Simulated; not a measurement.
# Lattice dynamics of Ga2Ag (built on the sites of a database entry of Al2Cu)

How does Ga2Ag (built on the sites of a database entry of Al2Cu) vibrate, and is this structure a minimum?

Program: an electronic-structure code. Level of theory: DFT PBEsol, scalar-relativistic, plane waves, PAW. Results are calculated unless marked as measured.

Most raw output is cut from this account.

The structure was built from a prototype and need not be the compound's stable phase.

**1. The structure**

The structure is tetragonal, space group P4/mmm (No. 123). The conventional cell has a = 4.254 Å, b = 4.254 Å, c = 2.996 Å, α = 90.00°, β = 90.00°, γ = 90.00°. Ga has 4 Ag at 2.60 Å nearest. Nearest to Ag lie 8 Ga at 2.60 Å. Farther neighbours are not listed.

**2. Relaxation**

Harmonic phonons are second derivatives at a point where the forces vanish, and they are wanted at zero stress, so atoms and cell are relaxed first.

The input, input.yaml:

```yaml
crystal:
  lattice:
    - [4.25442, 0.0, 0.0]
    - [0.0, 4.25442, 0.0]
    - [0.0, 0.0, 2.99642]
  atoms:
    - { symbol: Ga, position: [0.5, 0.0, 0.5] }
    - { symbol: Ga, position: [0.0, 0.5, 0.5] }
    - { symbol: Ag, position: [0.0, 0.0, 0.0] }
kpoints:
  mp_grid: { grid: [10, 10, 14] }
hamiltonian:
  xc: pbesol
scf:
  occupations: { method: gaussian, width: 0.1 }
output:
  forces: true
  stress: true
  eigenvalues: true
  write_density: true
  write_potential: true
  elf: true
  volumetric_format: npy
relax:
  adjacent_minimum: "off"
  f_tol: 0.005
  max_steps: 80
  cell: { stress_tol: 0.05 }
```

Launch:

```bash
dft run input.yaml --threads 8 --pin off --max-ram 14336MiB --backend cpu --events-out ev --progress --plain --runs-dir out
```

It took 32 s on 8 threads of Intel Xeon Platinum 8488C (Sapphire Rapids), shared host; peak memory 0.67 GiB.

Step by step:

| step | energy less that of the first step (eV) | largest force component (eV/Å) | pressure (GPa) | volume (Å³) |
| --- | --- | --- | --- | --- |
| 1 | 0.0000 | 0.0000 | 7.03 | 54.24 |
| 2 | -0.1022 | 0.0000 | 0.34 | 58.73 |
| 3 | -0.1040 | 0.0000 | 0.03 | 58.97 |
| 4 | -0.1057 | 0.0000 | 0.03 | 58.90 |
| 5 | -0.1068 | 0.0000 | -0.03 | 58.90 |
| 6 | -0.1140 | 0.0000 | -0.29 | 58.81 |
| 7 | -0.1339 | 0.0000 | 0.00 | 58.10 |
| 8 | -0.1340 | 0.0000 | -0.05 | 57.89 |
| 9 | -0.1344 | 0.0000 | 0.01 | 57.93 |
| 10 | -0.1343 | 0.0000 | -0.03 | 58.08 |
| 11 | -0.1345 | 0.0000 | 0.01 | 57.99 |
| 12* | -0.1469 | 0.0000 | 0.43 | 57.99 |
| 13 | -0.1560 | 0.0000 | 0.16 | 58.03 |
| 14 | -0.1766 | 0.0000 | -0.23 | 58.04 |
| 15 | -0.2011 | 0.0000 | 1.07 | 56.58 |
| 16 | -0.2091 | 0.0000 | -1.01 | 58.05 |
| 17 | -0.2131 | 0.0000 | 0.05 | 57.03 |
| 18 | -0.2132 | 0.0000 | 0.01 | 57.02 |
| 19* | -0.2177 | 0.0000 | 0.20 | 57.02 |
| 20 | -0.2183 | 0.0000 | 0.06 | 57.12 |
| 21 | -0.2183 | 0.0000 | 0.00 | 57.17 |
| 22* | -0.2184 | 0.0000 | 0.00 | 57.17 |

Relaxation steps marked * repeat the geometry before them on a plane-wave basis chosen anew for their cell, so energy and pressure can jump there. Relaxation step 10 was tried and not accepted.

Forces are held to the 16 operations that the run works with; a distortion that breaks them can't arise in this run.

| cell as run | before | after | change |
| --- | --- | --- | --- |
| a (Å) | 4.254 | 3.781 | -11.1 % |
| b (Å) | 4.254 | 3.781 | -11.1 % |
| c (Å) | 2.996 | 4.000 | +33.5 % |
| volume (Å³/atom) | 18.08 | 19.06 | +5.4 % |

Final coordinates:

```xyz
3
Lattice="3.7806 0.0000 0.0000 0.0000 3.7806 0.0000 0.0000 0.0000 4.0002" Properties=species:S:1:pos:R:3 pbc="T T T"
Ga    1.8903    0.0000    2.0001
Ga    0.0000    1.8903    2.0001
Ag    0.0000    0.0000    0.0000
```

Numbers from this step:

```yaml
pressure: -0.002399 GPa
volume_per_atom: 19.06 Å³
gap_on_the_k_mesh: 0 eV
```

Valence density in the ac plane at fractional y = 0.000, with atoms of Ga and Ag within 0.2 Å of it. It is the smooth field of the valence electrons, not physical close to the nuclei.

Ten steps, logarithmic in the rise over the least value, from '_' (0 e/Å³) to '@' (42 e/Å³), each cell a mean:
```
####++::..__________..--**##
**++==::____________..::==**
----::..______________..::--
......______......______....
________..::--==--....______
________..--**##**--..______
________::++@@@@%%==..______
________..==%%@@##--..______
________..::====--::..______
__________....::....________
::::..________________....::
++==--..______________::--++
##**++::..__________..--++##
%%##**--..__________..==**##
```
Columns run along a (3.8 Å), rows up along c (4.0 Å). Atoms in or near the plane, at fractional coordinates: Ga at (0.50, 0.50), Ag at (0.00, 0.00).

Electrostatic potential energy in the ac plane at fractional y = 0.000, with atoms of Ga and Ag within 0.2 Å of it. With pseudopotentials it is smooth inside the atoms' cores, unlike the true potential.

Ten even steps from '0' (-30 eV) to '9' (14 eV), each cell a mean:
```
00258999998410
11378999998531
45789988999865
78898766788988
99987544457999
99985444446899
99975444445899
99985444446899
99986444457999
89998655578999
56789988899876
23479999998642
00258999998410
00158999997310
```
Columns run along a (3.8 Å; values clipped at the 3rd and 97th percentile), rows up along c (4.0 Å). Atoms in or near the plane, at fractional coordinates: Ga at (0.50, 0.50), Ag at (0.00, 0.00).

ELF in the ac plane at fractional y = 0.000, with atoms of Ga and Ag within 0.2 Å of it. It is the smooth field of the valence electrons, not physical close to the nuclei.

Ten even steps from '_' (0.04) to '@' (0.84), each cell a mean:
```
@@##**--::..........::==**%%
##**==::::::::::::::::--++**
==--::::::----------::::----
::::::::--------------::::::
....::----::....::::----::..
....::--::..______::::--::..
....::::::____::__..::::::..
....::--::..______..::--::..
....::----::......::----::..
....::------::::::----::::..
----::::::----------::::::--
**++==::::::------::::::==++
%%##++--::::::::::::::==**##
@@%%**==::..........::==##@@
```
Columns run along a (3.8 Å), rows up along c (4.0 Å). Atoms in or near the plane, at fractional coordinates: Ga at (0.50, 0.50), Ag at (0.00, 0.00).

In this step the volume went from 18.08 to 19.06 Å³/atom.

**3. Tight relaxation**

Phonons need a cell at rest on their own settings, so the relaxation is repeated with tight tolerances on forces and stress on the k mesh and occupations of the first response run.

input.yaml, the sections that differ from step 2:

```yaml
crystal:
  lattice:
    - [3.7806192029, 0.0, 0.0]
    - [0.0, 3.7806192029, 0.0]
    - [0.0, 0.0, 4.0001849007]
  atoms:
    - { symbol: Ga, position: [0.5, 0.0, 0.5] }
    - { symbol: Ga, position: [0.0, 0.5, 0.5] }
    - { symbol: Ag, position: [0.0, 0.0, 0.0] }
kpoints:
  mp_grid: { grid: [12, 12, 16] }
scf:
  occupations: { method: methfessel_paxton, width: 0.2 }
relax:
  adjacent_minimum: "off"
  f_tol: 0.001
  max_steps: 60
  cell: { stress_tol: 0.01 }
# hamiltonian, output: as in step 2
```

The job ended after 12 s (8 threads; peak memory 0.73 GiB).

Relaxation path:

| step | energy less that of the first step (eV) | largest force component (eV/Å) | pressure (GPa) | volume (Å³) |
| --- | --- | --- | --- | --- |
| 1 | 0.0000 | 0.0000 | -0.15 | 57.17 |
| 2 | -0.0020 | 0.0000 | -0.10 | 57.08 |
| 3 | -0.0029 | 0.0000 | 0.06 | 56.88 |
| 4 | -0.0030 | 0.0000 | -0.01 | 56.95 |
| 5 | -0.0031 | 0.0000 | 0.01 | 56.94 |
| 6* | -0.0030 | 0.0000 | 0.01 | 56.94 |

Relaxation steps marked * repeat the geometry before them on a plane-wave basis chosen anew for their cell, so energy and pressure can jump there.

Forces are held to the 16 operations that the run works with; a distortion that breaks them can't arise in this run.

| conventional cell, symmetrised | before | after | change |
| --- | --- | --- | --- |
| a (Å) | 3.781 | 3.747 | -0.9 % |
| b (Å) | 3.781 | 3.747 | -0.9 % |
| c (Å) | 4.000 | 4.055 | +1.4 % |
| volume (Å³/atom) | 19.06 | 18.98 | -0.4 % |

The relaxed structure:

```cif
data_structure
_symmetry_space_group_name_H-M 'P 1'
_symmetry_Int_Tables_number 1
_cell_length_a 3.7472
_cell_length_b 3.7472
_cell_length_c 4.0550
_cell_angle_alpha 90.000
_cell_angle_beta 90.000
_cell_angle_gamma 90.000
_cell_volume 56.94
loop_
_atom_site_label
_atom_site_type_symbol
_atom_site_fract_x
_atom_site_fract_y
_atom_site_fract_z
_atom_site_occupancy
Ga1 Ga 0.50000 0.00000 0.50000 1
Ga2 Ga 0.00000 0.50000 0.50000 1
Ag3 Ag 0.00000 0.00000 0.00000 1
```

This step gave:

```yaml
pressure: 0.009364 GPa
volume_per_atom: 18.98 Å³
```

Valence density in the ac plane at fractional y = 0.000, with atoms of Ga and Ag within 0.2 Å of it. It is the smooth field of the valence electrons, not physical close to the nuclei.

Ten steps, logarithmic in the rise over the least value, from '0' (0 e/Å³) to '9' (39 e/Å³), each cell a mean:
```
87531000001467
66420000001256
43210000000123
11100011100011
00001122210000
00001356521000
00012589741000
00012599841000
00001367631000
00001233311000
11000111100011
32110000000123
65310000001245
77521000001367
87631000001468
```
Columns run along a (3.7 Å), rows up along c (4.1 Å). Atoms in or near the plane, at fractional coordinates: Ga at (0.50, 0.50), Ag at (0.00, 0.00).

Electrostatic potential energy in the ac plane at fractional y = 0.000, with atoms of Ga and Ag within 0.2 Å of it. With pseudopotentials it is smooth inside the atoms' cores, unlike the true potential.

Ten even steps from '0' (-30 eV) to '9' (14 eV), each cell a mean:
```
00258999998410
01368999998531
34689999999754
78898877789987
99998654568999
99986444446899
99975444445899
99975444445899
99985444446899
99987544457999
88898876788988
55789988999865
12479999998632
00258999998410
00158999997310
```
Columns run along a (3.7 Å; values clipped at the 3rd and 97th percentile), rows up along c (4.1 Å). Atoms in or near the plane, at fractional coordinates: Ga at (0.50, 0.50), Ag at (0.00, 0.00).

ELF in the ac plane at fractional y = 0.000, with atoms of Ga and Ag within 0.2 Å of it. It is the smooth field of the valence electrons, not physical close to the nuclei.

Ten even steps from '0' (0.05) to '9' (0.84), each cell a mean:
```
97632111112468
76422222222356
44322333332234
22223333333222
11233222233321
11232100022321
11222101012221
11222002012221
11232100022321
11233211223321
22223333333222
43222333332223
65422223222346
87532112112467
98642111112579
```
Columns run along a (3.7 Å), rows up along c (4.1 Å). Atoms in or near the plane, at fractional coordinates: Ga at (0.50, 0.50), Ag at (0.00, 0.00).

The forces vanish by symmetry and the pressure is 0.009 GPa, within the tolerances set. The cell now holds 18.98 Å³/atom.

**4. Linear response at the zone centre**

The zone centre comes first: it holds the modes that light can see, as far as symmetry allows. No field response is asked, since the mesh shows no gap.

input.yaml, the sections that differ from step 3:

```yaml
crystal:
  lattice:
    - [3.7472114224, 0.0, 0.0]
    - [0.0, 3.7472114224, 0.0]
    - [0.0, 0.0, 4.0549705113]
  atoms:
    - { symbol: Ga, position: [0.5, 0.0, 0.5] }
    - { symbol: Ga, position: [0.0, 0.5, 0.5] }
    - { symbol: Ag, position: [0.0, 0.0, 0.0] }
output:
  eigenvalues: true
phonons:
  method: dfpt
# kpoints, hamiltonian, scf: as in step 3
# relax: removed
```

Wall time 35 s (8 threads); peak memory 2.2 GiB.

Numbers from this step:

* sum-rule residual before enforcement: 7.96e-5 eV/Å²
* point group: 4/mmm
* highest optical mode at the zone centre (no LO-TO term): 195.6 cm⁻¹
* lowest optical zone-centre mode: 76.26 cm⁻¹

Patterns of degenerate modes are one choice out of their space. The modes at Γ (shares of kinetic energy by element, %):

| mode | frequency (cm⁻¹) | symmetry | Ga % | Ag % |
| --- | --- | --- | --- | --- |
| 1 | 0.0 | acoustic | 56 | 44 |
| 2 | 0.0 | acoustic | 56 | 44 |
| 3 | 0.0 | acoustic | 56 | 44 |
| 4 | 76.3 | Eu | 48 | 52 |
| 5 | 76.3 | Eu | 48 | 52 |
| 6 | 77.3 | B2u | 100 | 0 |
| 7 | 163.8 | A2u | 44 | 56 |
| 8 | 195.6 | Eu | 95 | 5 |
| 9 | 195.6 | Eu | 95 | 5 |

Displacements in mode 4 (76.3 cm⁻¹), the largest set to 1:
```
Ga1  0.37 -1.00  0.00
Ga2  0.97 -0.38  0.00
Ag3 -0.86  0.89  0.00
```

Displacements in mode 9 (195.6 cm⁻¹), the largest set to 1:
```
Ga1  0.00 -0.67  0.00
Ga2  0.00  1.00  0.00
Ag3  0.00 -0.21  0.00
```

Before it was imposed, the acoustic sum rule was missed by 8.0e-5 eV/Å². Small misses are needed for a sound result but don't prove that mesh and cutoff are converged. The lowest optical mode is real, 76.3 cm⁻¹.

**5. Phonons on a q mesh**

Stability and thermal properties need the whole zone. Linear response on a 2×2×2 q mesh gives force constants as far as a supercell of that size would.

Edit input.yaml of step 4 so:

```diff
@@ -19 +19,9 @@
   method: dfpt
+  qmesh: [2, 2, 2]
+  temperatures: { t_max: 1000, t_step: 50 }
+  qpath:
+    path:
+      - [[0.0, 0.0, 0.0], [0.0, 0.5, 0.0], [0.5, 0.5, 0.0], [0.0, 0.0, 0.0], [0.0, 0.0, 0.5], [0.0, 0.5, 0.5], [0.5, 0.5, 0.5], [0.0, 0.0, 0.5]]
+      - [[0.0, 0.5, 0.0], [0.0, 0.5, 0.5]]
+      - [[0.5, 0.5, 0.0], [0.5, 0.5, 0.5]]
+    npoints: 10
```

Wall time 3.5 min (8 threads); peak memory 2.1 GiB.

This step gave:

| Quantity | Value |
| --- | --- |
| sum-rule residual before enforcement | 7.68e-5 eV/Å² |
| lowest frequency on the path | -47.60 cm⁻¹ |
| highest frequency on the path or at a solved wavevector | 238.8 cm⁻¹ |
| lowest mode on the q mesh (acoustic modes at Γ apart) | -47.6 cm⁻¹ |

Frequencies (cm⁻¹) solved at each irreducible wavevector; negative means imaginary. Frequencies by wavevector, by row:

| q in reciprocal lattice units | star | mode 1 | mode 2 | mode 3 | mode 4 | mode 5 | mode 6 | mode 7 | mode 8 | mode 9 |
| --- | --- | --- | --- | --- | --- | --- | --- | --- | --- | --- |
| 0 0 0 | 1 | 0 | 0 | 0 | 76.3 | 76.3 | 77.3 | 163.8 | 195.6 | 195.6 |
| 0 0 -0.5 | 1 | 53.5 | 53.5 | 70.1 | 70.1 | 71.8 | 126.4 | 127.9 | 182.9 | 182.9 |
| 0 -0.5 0 | 2 | 50.4 | 50.6 | 51.4 | 87.2 | 106.5 | 110.1 | 146.2 | 155.2 | 157.1 |
| 0 -0.5 -0.5 | 2 | -47.6 | 59 | 90 | 106.9 | 109 | 114.3 | 126.2 | 142.6 | 184.9 |
| -0.5 -0.5 0 | 1 | -36 | 60.6 | 60.6 | 84 | 84 | 94.9 | 119.2 | 186.1 | 225.7 |
| -0.5 -0.5 -0.5 | 1 | -39.4 | -39.4 | -33.6 | 96.7 | 97.9 | 122.5 | 122.5 | 186.5 | 238.8 |

Interpolated from a 2×2×2 q mesh, rough between the solved points. Phonon branches along the path, in cm⁻¹:

| point | branch 1 | branch 2 | branch 3 | branch 4 | branch 5 | branch 6 | branch 7 | branch 8 | branch 9 |
| --- | --- | --- | --- | --- | --- | --- | --- | --- | --- |
| Γ | 0 | 0 | 0 | 76 | 76 | 77 | 164 | 196 | 196 |
| halfway | 35 | 37 | 51 | 79 | 82 | 85 | 156 | 180 | 181 |
| X | 50 | 51 | 51 | 87 | 106 | 110 | 146 | 155 | 157 |
| halfway | 27 | 52 | 63 | 65 | 86 | 114 | 136 | 164 | 204 |
| M | -36 | 61 | 61 | 84 | 84 | 95 | 119 | 186 | 226 |
| halfway | -18 | 51 | 54 | 58 | 83 | 136 | 144 | 147 | 201 |
| Γ | 0 | 0 | 0 | 76 | 76 | 77 | 164 | 196 | 196 |
| halfway | 36 | 36 | 73 | 74 | 74 | 75 | 156 | 190 | 190 |
| Z | 54 | 54 | 70 | 70 | 72 | 126 | 128 | 183 | 183 |
| halfway | 11 | 65 | 72 | 76 | 98 | 122 | 128 | 168 | 184 |
| R | -48 | 59 | 90 | 107 | 109 | 114 | 126 | 143 | 185 |
| halfway | -44 | 29 | 43 | 94 | 113 | 116 | 124 | 165 | 218 |
| A | -39 | -39 | -34 | 97 | 98 | 122 | 122 | 186 | 239 |
| halfway | -17 | 30 | 38 | 98 | 110 | 126 | 136 | 146 | 207 |
| Z | 54 | 54 | 70 | 70 | 72 | 126 | 128 | 183 | 183 |
| jump to X | 50 | 51 | 51 | 87 | 106 | 110 | 146 | 155 | 157 |
| halfway | -25 | 54 | 70 | 107 | 107 | 117 | 126 | 149 | 176 |
| R | -48 | 59 | 90 | 107 | 109 | 114 | 126 | 143 | 185 |
| jump to M | -36 | 61 | 61 | 84 | 84 | 95 | 119 | 186 | 226 |
| halfway | -35 | 9 | 9 | 96 | 108 | 110 | 110 | 186 | 233 |
| A | -39 | -39 | -34 | 97 | 98 | 122 | 122 | 186 | 239 |

Tetrahedra on a 18×18×16 mesh, mean over bins of 5 cm-1. Interpolated from a 2×2×2 q mesh, rough between the solved points. Table of phonon density of states by wavenumber; read off at these points:

| wavenumber (cm⁻¹) | phonon density of states (1/cm⁻¹/cell) |
| --- | --- |
| -48 | 0.00177 |
| -38 | 0.0162 |
| -32 | 0.0199 |
| -22 | 0.0149 |
| -18 | 0.0111 |
| -8 | 0.00912 |
| -2 | 0.00935 |
| 8 | 0.0117 |
| 12 | 0.0145 |
| 22 | 0.0279 |
| 28 | 0.0328 |
| 38 | 0.0439 |
| 42 | 0.048 |
| 48 | 0.0592 |
| 52 | 0.0589 |
| 62 | 0.0365 |
| 68 | 0.0286 |
| 78 | 0.0417 |
| 82 | 0.0553 |
| 92 | 0.0647 |
| 98 | 0.0685 |
| 108 | 0.0442 |
| 112 | 0.0474 |
| 122 | 0.0763 |
| 128 | 0.0542 |
| 138 | 0.0345 |
| 148 | 0.0528 |
| 152 | 0.0404 |
| 162 | 0.0244 |
| 168 | 0.0210 |
| 178 | 0.0243 |
| 182 | 0.0335 |
| 188 | 0.0401 |
| 192 | 0.0371 |
| 198 | 0.0237 |
| 208 | 0.0144 |
| 212 | 0.0126 |
| 222 | 0.0103 |
| 228 | 0.00749 |
| 238 | 0.00139 |

[end of part 1 of 2]

[Logs are printed without paths, hosts, clocks, repeated set-up lines and the standing remarks that a program may print on its own settings, such as how far it seeks lower states.]

[Hosts, paths, dates, database ids (printed as entryN), source tags and the programs' standing remarks are cut or masked in the printed files.]
